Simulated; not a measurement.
Planning a run of the program on BaTiO3 (Pm-3m). The input:

```yaml
crystal:
  lattice:
    - [4.006, 0.0, 0.0]
    - [0.0, 4.006, 0.0]
    - [0.0, 0.0, 4.006]
  atoms:
    - { symbol: Ba, position: [0.5, 0.5, 0.5] }
    - { symbol: Ti, position: [0.0, 0.0, 0.0] }
    - { symbol: O, position: [0.5, 0.0, 0.0] }
    - { symbol: O, position: [0.0, 0.5, 0.0] }
    - { symbol: O, position: [0.0, 0.0, 0.5] }
kpoints:
  mp_grid: { grid: [6, 6, 6] }
hamiltonian:
  xc: pbe
  pseudopotentials: { kind: paw, paw: { folder: "./paw" } }
scf:
  occupations: { method: fixed }
gw:
  n_empty_bands: 44
  ecut_chi: 110
  qp_bands: [v1, c1]
  qp_kpoints: []
  bse:
    transition_bands: [v3, c3]
    qp_source: scissors
    spin: singlet
    broadening: 0.1
    e_max: 6
    de: 0.05
    n_excitons: 8
    scissors: 1.505
```

```sh
dft run input.yaml --threads 4 --pin off --max-ram 138240MiB --backend cuda --events-out ev --progress --plain --runs-dir out --devices 1 --max-vram 26GiB
```

**Question.** Estimate wall time and host memory on 1 × NVIDIA H100 80GB HBM3 (shared by 3 runs) with 4 threads of AMD EPYC 7R13 (Zen 3), shared host.

It took 21 s; on shared hardware allow 10 s to 41 s. Peak host memory was 1.3 GiB. The sizes that set the cost: 1237 plane waves a state, 20 irreducible k points, 64 bands summed, 171 plane waves in the screening, 1953 rows in the electron-hole matrix and 8 SCF cycles.

The kernel grows as the square of the matrix size, and full diagonalisation as its cube.

[Paths, hosts, dates, memory and timing lines, banners, echoed tables and standing remarks are left out of the program output.]

[Logs are printed without paths, hosts, clocks, repeated set-up lines and the standing remarks that a program may print on its own settings, such as how far it seeks lower states.]

[Runs of the session that timed out or met a known fault of the program may be left out.]

[Cells called generated may have been cut or substituted from an entry of the Crystallography Open Database or the Materials Project.]

[Hosts, paths, dates, database ids (printed as entryN), source tags and the programs' standing remarks are cut or masked in the printed files.]
